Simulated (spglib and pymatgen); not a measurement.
A powder of Pr(Ge₂Rh₃)₂ is hexagonal.

Simulated powder pattern, Ag Kα, λ = 0.560885 Å (kinematic, ideal powder, no thermal factors, no anomalous dispersion; the 18 strongest lines at most, above 1 %, up to 2θ = 30°):

```csv
2θ (°),I/Imax (%)
12.24,22
13.30,100
13.73,34
15.58,9.7
16.07,39
16.64,27
17.68,15
18.01,26
20.54,9.5
21.64,18
22.88,6.0
24.22,9.1
24.62,20
26.11,6.4
27.16,7.4
27.20,12
27.44,14
28.70,6.4
```

### Question
What lattice and cell parameters give these lines?

### Answer
Centring P, a = 7.167 Å, b = 7.167 Å, c = 3.875 Å, α = 90.00°, β = 90.00°, γ = 120.00°. Lines: 12.24° (1 1 -2 1), 13.30° (2 0 -2 1), 13.73° (2 1 -3 0), 15.58° (3 0 -3 0), 16.07° (2 1 -3 1), 16.64° (0002), 17.68° (3 0 -3 1), 18.01° (2 2 -4 0), 20.54° (3 1 -4 1), 21.64° (2 1 -3 2), 22.88° (3 0 -3 2), 24.22° (3 2 -5 1), 24.62° (2 2 -4 2), 26.11° (5 0 -5 0), 27.16° (3 3 -6 0), 27.20° (2 0 -2 3), 27.44° (5 0 -5 1), 28.70° (2 1 -3 3). The structure behind the pattern has space group P-6m2 (No. 187); the lines alone need not fix it.

Structure: Materials Project mp-1102817, relaxed with DFT. By spglib and pymatgen, symprec 0.01 Å.
